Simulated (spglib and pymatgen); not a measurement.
# YZnPd in P-62m

Space group P-62m (No. 189); a = b = 7.245 Å, c = 3.872 Å, α = β = 90.00°, γ = 120.00°

| atom | site | symmetry | x | y | z |
|---|---|---|---|---|---|
| Y | 3f | m2m | 0.0000 | 0.5957 | 0.0000 |
| Zn | 3g | m2m | 0.7500 | 0.7500 | 0.5000 |
| Pd | 1a | -62m | 0.0000 | 0.0000 | 0.0000 |
| Pd | 2d | -6.. | 0.3333 | 0.6667 | 0.5000 |

The cell is strained by -2 % along [100]; perpendicular directions and fractional coordinates are kept.

### Question
Give the symmetry of the changed crystal and its independent sites.

### Answer
Orthorhombic, point group mm2 (order 4, from 12), Pearson symbol oS18. Geometry alone; nothing is said of energy. Sites in one of the equivalent settings:

Space group Amm2 (No. 38); a = 3.8719 Å, b = 12.5479 Å, c = 7.0997 Å, α = 90.00°, β = 90.00°, γ = 90.00°

```
atom  site  symmetry       x       y       z
----  ----  --------  ------  ------  ------
Y       4d       m..  0.0000  0.2022  0.2022
Y       2a       mm2  0.0000  0.0000  0.5957
Zn      4e       m..  0.5000  0.3750  0.3750
Zn      2b       mm2  0.5000  0.5000  0.7500
Pd      2a       mm2  0.0000  0.0000  0.0000
Pd      4e       m..  0.5000  0.1667  0.5000
```

Coordinates from mp-1078813 of the Materials Project (computed, not measured). Worked out with spglib and pymatgen to 0.01 Å.
